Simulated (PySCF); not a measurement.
Gas-phase reaction: GeHCl + GeHCl3 ⇌ GeH2Cl2 + GeCl2

Method: PySCF energies plus ideal-gas RRHO corrections (1 bar). † marks an energy on the PBE0/def2-TZVP geometry and frequencies; other levels use their own. MP2 and CCSD(T) freeze the core. 6-31G* has spherical d functions here. All species are closed-shell singlets. B3LYP is the form with VWN-RPA correlation. Ge: all electrons, no relativistic terms. GeHCl: computed as isolated molecules; such fragments, hydroxides, amides, oligomers or adducts are transient or little studied in the gas. MP2 isn't extrapolated to the basis-set limit; its ΔH°(298 K) is -60.3 kJ in def2-SVP and -65.5 kJ in def2-TZVPP. CCSD(T) isn't extrapolated to the basis-set limit; its ΔH°(298 K) is -58.5 kJ in def2-SVP and -62.4 kJ in def2-TZVPP. The harmonic model lacks anharmonicity and excited electronic states, which grow with temperature; levels with a mode under 35 cm⁻¹ are left out.

ΔH° and ΔS° at 298 K: B3LYP/def2-TZVP† -74 kJ, 2 J/K; CCSD(T)/def2-TZVPP† -62 kJ, 2 J/K; HF/6-31G* -62 kJ, 3 J/K; MP2/def2-SVP† -60 kJ, 2 J/K; PBE/def2-SVP -74 kJ, 2 J/K; PBE/def2-TZVP† -75 kJ, 2 J/K.

With the heat capacities included, give log10 K (1 bar) at 500, 600, 1000, 2000, 2500 K from B3LYP/def2-TZVP†, CCSD(T)/def2-TZVPP†, HF/6-31G*, MP2/def2-SVP†, PBE/def2-SVP, PBE/def2-TZVP†.


```json
[
 {"T (K)": "500", "B3LYP/def2-TZVP†": "7.8", "CCSD(T)/def2-TZVPP†": "6.6", "HF/6-31G*": "6.6", "MP2/def2-SVP†": "6.4", "PBE/def2-SVP": "7.8", "PBE/def2-TZVP†": "7.9"},
 {"T (K)": "600", "B3LYP/def2-TZVP†": "6.5", "CCSD(T)/def2-TZVPP†": "5.5", "HF/6-31G*": "5.5", "MP2/def2-SVP†": "5.3", "PBE/def2-SVP": "6.5", "PBE/def2-TZVP†": "6.6"},
 {"T (K)": "1000", "B3LYP/def2-TZVP†": "3.9", "CCSD(T)/def2-TZVPP†": "3.3", "HF/6-31G*": "3.3", "MP2/def2-SVP†": "3.2", "PBE/def2-SVP": "3.9", "PBE/def2-TZVP†": "4.0"},
 {"T (K)": "2000", "B3LYP/def2-TZVP†": "1.9", "CCSD(T)/def2-TZVPP†": "1.6", "HF/6-31G*": "1.7", "MP2/def2-SVP†": "1.6", "PBE/def2-SVP": "1.9", "PBE/def2-TZVP†": "2.0"},
 {"T (K)": "2500", "B3LYP/def2-TZVP†": "1.5", "CCSD(T)/def2-TZVPP†": "1.3", "HF/6-31G*": "1.3", "MP2/def2-SVP†": "1.3", "PBE/def2-SVP": "1.5", "PBE/def2-TZVP†": "1.6"}
]
```
